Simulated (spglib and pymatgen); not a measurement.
This cell was written in a non-standard basis with a shifted origin.

```
MoWO6
1.0
   -3.21827     0.00000     4.50192
    7.94388    -2.74506    -4.50192
    1.50735     2.74506     4.50192
Mo O W
1 6 1
Cartesian
  1.60486   0.00393   4.50228
  0.83716   1.36998   5.41608
  2.46999   1.35126   3.15909
  0.13141   0.00393   3.13338
  4.05543  -1.36213   0.91416
  6.43798   0.00393   0.89804
  5.68825  -1.34340  -1.34283
 -1.50729   0.00393   2.24632
```

### Question
What is the symmetry of this crystal? Give space group, standard cell and sites.

### Answer
Monoclinic, point group m, Pearson symbol mS16; the primitive cell holds 8 atoms. Sites, in one of the equivalent choices of origin:

Space group Cm (No. 8); a = 9.4512 Å, b = 5.4901 Å, c = 5.5339 Å, α = γ = 90.00°, β = 125.56°

```tsv
atom	site	symmetry	x	y	z
Mo	2a	m	0.0105	0.5000	0.4965
W	2a	m	0.0106	0.0000	0.9953
O	4b	1	0.0004	0.2546	0.1981
O	4b	1	0.4984	0.2488	0.6994
O	2a	m	0.2510	0.0000	0.1924
O	2a	m	0.2492	0.5000	0.6959
```

Coordinates from mp-1397292 of the Materials Project (computed, not measured). Analysis: spglib and pymatgen, 0.01 Å.
